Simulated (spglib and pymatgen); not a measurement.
Simulated powder pattern, Cu Kα1, λ = 1.54056 Å (kinematic, ideal powder, no thermal factors, no anomalous dispersion; the 14 strongest lines at most, above 1 %, up to 2θ = 90°):

```json
[
 {"2θ (°)": "23.27", "I/Imax (%)": "100"},
 {"2θ (°)": "26.93", "I/Imax (%)": "53"},
 {"2θ (°)": "38.45", "I/Imax (%)": "52"},
 {"2θ (°)": "45.43", "I/Imax (%)": "53"},
 {"2θ (°)": "47.57", "I/Imax (%)": "16"},
 {"2θ (°)": "55.51", "I/Imax (%)": "9.1"},
 {"2θ (°)": "61.00", "I/Imax (%)": "23"},
 {"2θ (°)": "62.76", "I/Imax (%)": "21"},
 {"2θ (°)": "69.55", "I/Imax (%)": "19"},
 {"2θ (°)": "74.46", "I/Imax (%)": "17"},
 {"2θ (°)": "82.39", "I/Imax (%)": "6.0"},
 {"2θ (°)": "87.07", "I/Imax (%)": "18"},
 {"2θ (°)": "88.63", "I/Imax (%)": "11"}
]
```

Task: Which structure gives this pattern?
A. Li3Tl, Fm-3m (No. 225), a = b = c = 6.6159 Å, α = β = γ = 90.00°
B. Li2Tl, Cmcm (No. 63), a = 4.6997 Å, b = 10.1202 Å, c = 4.7475 Å, α = β = γ = 90.00°
C. LiTl, Pm-3m (No. 221), a = b = c = 3.4398 Å, α = β = γ = 90.00°
D. Li5Tl2, R-3m, hexagonal axes (No. 166), a = b = 4.6874 Å, c = 20.2739 Å, α = β = 90.00°, γ = 120.00°

Result: A, Li3Tl, Fm-3m (No. 225), a = b = c = 6.6159 Å, α = β = γ = 90.00°

Other candidates: Li2Tl, DFT-relaxed, Materials Project mp-1077191; LiTl, DFT-relaxed, Materials Project mp-934; Li5Tl2, DFT-relaxed, Materials Project mp-12283.

Coordinates from mp-7396 of the Materials Project (computed, not measured). Worked out with spglib and pymatgen to 0.01 Å.
